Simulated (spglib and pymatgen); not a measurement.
ScCu$_{2}$ in I4/mmm

Space group I4/mmm (No. 139); a = b = 3.276 Å, c = 8.326 Å, α = β = γ = 90.00°

```
atom  site  symmetry       x       y       z
----  ----  --------  ------  ------  ------
Sc      2a     4/mmm  0.0000  0.0000  0.0000
Cu      4e       4mm  0.0000  0.0000  0.3262
```

Q: List all atoms of the conventional cell.

A: 6 atoms, in fractional coordinates:

```csv
atom,x,y,z
Sc,0.0000,0.0000,0.0000
Sc,0.5000,0.5000,0.5000
Cu,0.0000,0.0000,0.3262
Cu,0.0000,0.0000,0.6738
Cu,0.5000,0.5000,0.1738
Cu,0.5000,0.5000,0.8262
```

Coordinates from mp-1018149 of the Materials Project (computed, not measured). (spglib and pymatgen; tolerance 0.01 Å.)
